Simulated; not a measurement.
Cartesian coordinates (Å):
```xyz
9

C     -1.4639    -0.2065     0.0295
O     -0.0987    -0.6152    -0.1801
C      0.8273     0.1528     0.4091
O      0.6100     1.1238     1.0770
S      2.4350    -0.5230     0.0250
H     -1.6217     0.7967    -0.3632
H     -2.0657    -0.9307    -0.5110
H     -1.7031    -0.2214     1.0916
H      3.0809     0.4236     0.7233
```
Charge 0, multiplicity 1.

The numbers are results of frozen-core CCSD(T)/cc-pVTZ // B3LYP-D3(BJ)/def2-TZVP run with an electronic-structure code, not measurements.

| Quantity | Value |
|---|---|
| HF energy | -625.43092 Ha |
| MP2 correlation energy | -0.97029 Ha |

Task: Estimate the CCSD correlation energy, the (T) correction, the total energy and the T1 diagnostic.

Result: 
| Item | Value |
|---|---|
| CCSD correlation energy | -0.99688 Ha |
| (T) correction | -0.04451 Ha |
| CCSD(T) total energy | -626.47231 Ha |
| T1 diagnostic | 0.015 |
